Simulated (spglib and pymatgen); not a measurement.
**EuMgAg in Pnma**

```cif
data_Ag4Eu4Mg4
_chemical_formula_sum 'Eu4 Mg4 Ag4'
_space_group_name_H-M_alt 'Pnma'
_space_group_IT_number 62
_space_group_name_Hall '-P 2ac 2n'
_cell_length_a 7.65597
_cell_length_b 4.64989
_cell_length_c 8.80720
_cell_angle_alpha 90.000
_cell_angle_beta 90.000
_cell_angle_gamma 90.000
loop_
_atom_site_label
_atom_site_type_symbol
_atom_site_symmetry_multiplicity
_atom_site_Wyckoff_symbol
_atom_site_fract_x
_atom_site_fract_y
_atom_site_fract_z
_atom_site_occupancy
Eu1 Eu 4 c 0.03373 0.25000 0.67728 1
Mg1 Mg 4 c 0.13659 0.25000 0.05978 1
Ag1 Ag 4 c 0.27121 0.25000 0.37570 1
```

Q: How many optical modes are there at Γ, of which symmetry, and which show in IR and Raman spectra?

A: Point group mmm, 12 atoms in the primitive cell, 36 modes. Γ = 6Ag + 3B1g + 6B2g + 3B3g + 3Au + 6B1u + 3B2u + 6B3u. Acoustic: B1u + B2u + B3u. IR active: 5B1u + 2B2u + 5B3u. Raman active: 6Ag + 3B1g + 6B2g + 3B3g. Silent: 3Au. (Labels as in phonopy's character tables, standard setting.)

The structure is the DFT-relaxed one (GGA, GGA+U or r2SCAN) of Materials Project entry mp-1212683. Analysis: spglib and pymatgen, 0.01 Å.
